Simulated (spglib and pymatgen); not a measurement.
A powder of K2LiRhF6 is cubic.

Simulated powder pattern, Cu Kα1, λ = 1.54056 Å (kinematic, ideal powder, no thermal factors, no anomalous dispersion; the 18 strongest lines at most, above 1 %, up to 2θ = 90°):

```tsv
2θ (°)	I/Imax (%)
19.17	100
22.17	24
31.56	96
37.19	53
38.91	11
45.23	67
49.55	22
50.93	10
56.20	35
59.94	17
65.89	36
69.33	16
70.46	4.4
74.90	15
78.17	5.6
83.53	11
86.72	9.1
87.78	1.9
```

**Question.** Assign Miller indices and find the cell.

**Answer.** With 1/d² = (h² + k² + l²)/a², the values of sin²θ stand in the ratios 3 : 4 : 8 : 11 : 12 : 16 : 19 : 20 : 24 : 27 : 32 : 35 : 36 : 40 : 43 : 48 : 51 : 52. Centring F, a = 8.0118 Å, b = 8.0118 Å, c = 8.0118 Å, α = 90.00°, β = 90.00°, γ = 90.00°. Lines: 19.17° (111), 22.17° (200), 31.56° (220), 37.19° (311), 38.91° (222), 45.23° (400), 49.55° (331), 50.93° (420), 56.20° (422), 59.94° (511)+(333), 65.89° (440), 69.33° (531), 70.46° (442)+(600), 74.90° (620), 78.17° (533), 83.53° (444), 86.72° (551)+(711), 87.78° (640). The structure behind the pattern has space group Fm-3m (No. 225); the lines alone need not fix it.

The structure is the DFT-relaxed one (GGA, GGA+U or r2SCAN) of Materials Project entry mp-1111665. By spglib and pymatgen, symprec 0.01 Å.
